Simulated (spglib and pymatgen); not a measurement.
The cell below is in an arbitrary setting: basis, origin, orientation and order of atoms are not standard.

```cif
data_Dy12Os4
_chemical_formula_sum 'Dy12 Os4'
_space_group_name_H-M_alt 'P 1'
_space_group_IT_number 1
_cell_length_a 13.25482
_cell_length_b 9.02258
_cell_length_c 11.64502
_cell_angle_alpha 140.787
_cell_angle_beta 79.848
_cell_angle_gamma 132.899
loop_
_space_group_symop_operation_xyz
  'x, y, z'
loop_
_atom_site_label
_atom_site_type_symbol
_atom_site_fract_x
_atom_site_fract_y
_atom_site_fract_z
_atom_site_occupancy
Dy1 Dy 0.15751 0.75421 0.93582 1
Dy2 Dy 0.31839 0.94895 0.59670 1
Dy3 Dy 0.81839 0.22945 0.25018 1
Dy4 Dy 0.61600 0.72617 0.26280 1
Dy5 Dy 0.15751 0.12719 0.93582 1
Dy6 Dy 0.65751 0.40769 0.58930 1
Dy7 Dy 0.85990 0.71397 0.00670 1
Dy8 Dy 0.11600 0.64267 0.17930 1
Dy9 Dy 0.81839 0.60243 0.25018 1
Dy10 Dy 0.31839 0.57597 0.59670 1
Dy11 Dy 0.65751 0.78067 0.58930 1
Dy12 Dy 0.35990 0.63047 0.92320 1
Os1 Os 0.02340 0.38338 0.51261 1
Os2 Os 0.45250 0.74158 0.44171 1
Os3 Os 0.95250 0.97326 0.67339 1
Os4 Os 0.52340 0.61506 0.74429 1
```

Problem. What is the symmetry of this crystal? Give space group, standard cell and sites.

Solution. Orthorhombic, point group mmm, Pearson symbol oP16; the primitive cell holds 16 atoms. Sites, in one of the equivalent choices of origin:

Space group Pnma (No. 62); a = 7.362 Å, b = 9.023 Å, c = 6.331 Å, α = β = γ = 90.00°

| atom | site | symmetry | x | y | z |
|---|---|---|---|---|---|
| Dy | 8d | 1 | 0.1733 | 0.0635 | 0.1696 |
| Dy | 4c | .m. | 0.0417 | 0.2500 | 0.6280 |
| Os | 4c | .m. | 0.3842 | 0.2500 | 0.4646 |

The structure is the DFT-relaxed one (GGA, GGA+U or r2SCAN) of Materials Project entry mp-1189887. (spglib and pymatgen; tolerance 0.01 Å.)
